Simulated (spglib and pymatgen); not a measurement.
## Cd₂PbO₄: one structure

```
CELL_PARAMETERS angstrom
      5.70608     0.00000     0.00000
      0.00000     9.97456     0.00000
      0.00000     0.00000     3.32217
ATOMIC_POSITIONS crystal
  Cd 0.56439 0.32282 0.50000
  Cd 0.43561 0.67718 0.50000
  Cd 0.06439 0.17718 0.50000
  Cd 0.93561 0.82282 0.50000
  Pb 0.50000 0.00000 0.00000
  Pb 0.00000 0.50000 0.00000
  O  0.64034 0.79915 0.00000
  O  0.35966 0.20085 0.00000
  O  0.14034 0.70085 0.00000
  O  0.85966 0.29915 0.00000
  O  0.74697 0.03893 0.50000
  O  0.25303 0.96107 0.50000
  O  0.24697 0.46107 0.50000
  O  0.75303 0.53893 0.50000
```

Question: Write the same structure as an XYZ file.

Answer: 
```xyz
14
Lattice="5.7061 0.0000 0.0000 0.0000 9.9746 0.0000 0.0000 0.0000 3.3222" Properties=species:S:1:pos:R:3 pbc="T T T"
Cd     3.2205     3.2200     1.6611
Cd     2.4856     6.7546     1.6611
Cd     0.3674     1.7673     1.6611
Cd     5.3387     8.2073     1.6611
Pb     2.8530     0.0000     0.0000
Pb     0.0000     4.9873     0.0000
O      3.6538     7.9712     0.0000
O      2.0522     2.0034     0.0000
O      0.8008     6.9907     0.0000
O      4.9053     2.9839     0.0000
O      4.2623     0.3883     1.6611
O      1.4438     9.5863     1.6611
O      1.4092     4.5990     1.6611
O      4.2968     5.3756     1.6611
```

The structure is the DFT-relaxed one (GGA, GGA+U or r2SCAN) of Materials Project entry mp-861269. By spglib and pymatgen, symprec 0.01 Å.
